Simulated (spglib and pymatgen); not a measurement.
## AlFePO5: a form to analyse

Here is the system:

```cif
data_Al4Fe4O20P4
_chemical_formula_sum 'Al4 Fe4 P4 O20'
_space_group_name_H-M_alt 'P 1'
_space_group_IT_number 1
_cell_length_a 7.22775
_cell_length_b 10.64723
_cell_length_c 5.55967
_cell_angle_alpha 90.000
_cell_angle_beta 98.160
_cell_angle_gamma 90.000
loop_
_space_group_symop_operation_xyz
  'x, y, z'
loop_
_atom_site_label
_atom_site_type_symbol
_atom_site_fract_x
_atom_site_fract_y
_atom_site_fract_z
_atom_site_occupancy
Al1 Al 0.85780 0.17400 0.55550 1
Al2 Al 0.14220 0.82600 0.44450 1
Al3 Al 0.14220 0.67400 0.94450 1
Al4 Al 0.85780 0.32600 0.05550 1
Fe1 Fe 0.51710 0.35550 0.60950 1
Fe2 Fe 0.48290 0.64450 0.39050 1
Fe3 Fe 0.48290 0.85550 0.89050 1
Fe4 Fe 0.51710 0.14450 0.10950 1
P1 P 0.27700 0.40320 0.06960 1
P2 P 0.72300 0.59680 0.93040 1
P3 P 0.72300 0.90320 0.43040 1
P4 P 0.27700 0.09680 0.56960 1
O1 O 0.76920 0.27650 0.75900 1
O2 O 0.23080 0.72350 0.24100 1
O3 O 0.23080 0.77650 0.74100 1
O4 O 0.76920 0.22350 0.25900 1
O5 O 0.10370 0.32610 0.11170 1
O6 O 0.89630 0.67390 0.88830 1
O7 O 0.89630 0.82610 0.38830 1
O8 O 0.10370 0.17390 0.61170 1
O9 O 0.78330 0.01740 0.59630 1
O10 O 0.21670 0.98260 0.40370 1
O11 O 0.21670 0.51740 0.90370 1
O12 O 0.78330 0.48260 0.09630 1
O13 O 0.40960 0.31940 0.94290 1
O14 O 0.59040 0.68060 0.05710 1
O15 O 0.59040 0.81940 0.55710 1
O16 O 0.40960 0.18060 0.44290 1
O17 O 0.62120 0.54810 0.68230 1
O18 O 0.37880 0.45190 0.31770 1
O19 O 0.37880 0.04810 0.81770 1
O20 O 0.62120 0.95190 0.18230 1
```

Question: What is the symmetry of this crystal? Give space group, standard cell and sites.

Answer: Monoclinic, point group 2/m, Pearson symbol mP32; the primitive cell holds 32 atoms. Sites, in one of the equivalent choices of origin:

Space group P2₁/c (No. 14); a = 7.2277 Å, b = 10.6472 Å, c = 5.5597 Å, α = γ = 90.00°, β = 98.16°

| atom | site | symmetry | x | y | z |
|---|---|---|---|---|---|
| Al | 4e | 1 | 0.8578 | 0.3260 | 0.0555 |
| Fe | 4e | 1 | 0.5171 | 0.1445 | 0.1095 |
| P | 4e | 1 | 0.2770 | 0.4032 | 0.0696 |
| O | 4e | 1 | 0.2308 | 0.7235 | 0.2410 |
| O | 4e | 1 | 0.1037 | 0.3261 | 0.1117 |
| O | 4e | 1 | 0.7833 | 0.4826 | 0.0963 |
| O | 4e | 1 | 0.4096 | 0.1806 | 0.4429 |
| O | 4e | 1 | 0.3788 | 0.4519 | 0.3177 |

The structure is the DFT-relaxed one (GGA, GGA+U or r2SCAN) of Materials Project entry mp-17477. Analysis: spglib and pymatgen, 0.01 Å.
